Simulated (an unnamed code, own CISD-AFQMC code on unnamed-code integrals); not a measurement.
H4Si2, SMILES `[SiH2]=[SiH2]` (lower singlet) (charge 0, multiplicity 1). This singlet lies 1.08 eV below the relaxed triplet at the level composite: frozen-core CCSD(T) with HF/cc-pVQZ and the correlation energy extrapolated as X^-3 from cc-pVTZ and cc-pVQZ, plus CCSDT(Q) minus CCSD(T) in cc-pVDZ // B3LYP-D3(BJ)/def2-TZVP (unnamed code).

Z-matrix (Å, degrees):
```
Si
H 1 1.4786
H 1 1.4786 2 112.54
Si 1 2.1592 2 119.19 3 146.81
H 4 1.4786 1 119.19 2 180.00
H 4 1.4786 5 112.54 1 146.80
```
Charge 0, multiplicity 1.

Frozen-core correlation energies in cc-pVDZ at a geometry from B3LYP-D3(BJ)/def2-TZVP, on an HF energy of -580.11255 Ha (<S^2> = 0.00, restricted and unstable towards unrestricted orbitals). Wave-function levels are from the unnamed code, the walk from an own CISD-AFQMC code on the unnamed code integrals (time step 0.005/Ha, trial state from CCSD amplitudes, largest double 0.18).

| level | correlation energy (mHa) |
|---|---|
| MP2 | -201.2 |
| CCSD | -245.0 |
| CCSD(T) | -254.3 |
| CCSDT(Q) | -256.4 |

Question: What correlation energy does phaseless AFQMC give, and where does it lie among these levels?

Answer: -255.6 ± 0.3 mHa (one standard error). AFQMC minus each level: MP2 -54.4 mHa, CCSD -10.7 mHa, CCSD(T) -1.4 mHa, CCSDT(Q) +0.8 mHa.
